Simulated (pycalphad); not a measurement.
Source of the numbers: pycalphad with the COST 507 light-alloy database (1999); pressure 1 atm. The database dates from 1999; later assessments differ in places, in temperatures and in the compounds included. Phase fractions are per mole of atoms.

Problem. Give the equilibrium state of Al-19.75Li (at.%) at 725 K.

Solution. 
```
T = 725.00 K, P = 101325 Pa, N = 1 mol of atoms
G = -32736 J/mol, H = 4891 J/mol, S = 51.90 J/(mol K)  (SER reference)
chemical potentials (J/mol): Al -26842, Li -56687
phase             fraction      x(Al)      x(Li)
FCC_A1              0.7246     0.9039     0.0961
ALLI                0.2754     0.5358     0.4642
```

Problem. Give the equilibrium state of Al-19.75Li (at.%) at 875 K.

Solution. LIQUID, fraction 0.507, with 24.6 Li at.%; FCC_A1, fraction 0.493, with 14.8 Li at.%.

Database names, with the compositions (at.%) that they take in these runs: ALLI: Al 52-54 Li 46-48. FCC_A1 is fcc.
